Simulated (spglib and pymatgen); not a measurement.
## Pr(Ni2B)6: a form to analyse

Space group Cmc2₁ (No. 36); a = 9.507 Å, b = 7.336 Å, c = 10.989 Å, α = β = γ = 90.00°

```tsv
atom	site	symmetry	x	y	z
Pr	4a	m..	0.0000	0.1670	0.9986
Ni	4a	m..	0.0000	0.4305	0.4162
Ni	4a	m..	0.0000	0.2235	0.5995
Ni	8b	1	0.1327	0.3281	0.2354
Ni	8b	1	0.1337	0.0131	0.7558
Ni	8b	1	0.3093	0.0339	0.0672
Ni	8b	1	0.1818	0.1888	0.4374
Ni	8b	1	0.3679	0.1576	0.2745
B	4a	m..	0.0000	0.1638	0.3330
B	4a	m..	0.0000	0.5127	0.1598
B	8b	1	0.2139	0.4629	0.3858
B	8b	1	0.2940	0.3074	0.1219
```

Primitive lattice vectors (Å):
```
 4.7536  -3.6679   0.0000
 4.7536   3.6679   0.0000
 0.0000   0.0000  10.9893
```

Compute the reciprocal basis b1, b2, b3 (a_i·b_j = 2π δ_ij).

rows in 1/Å:
```
 0.6609  -0.8565   0.0000
 0.6609   0.8565   0.0000
 0.0000   0.0000   0.5718
```

Zone volume 0.6473 Å⁻³.

How many irreducible k-points remain of a Γ-centred 6×6×4 mesh, with time reversal?

39 of 144.

Coordinates from mp-1201639 of the Materials Project (computed, not measured). Analysis: spglib and pymatgen, 0.01 Å.
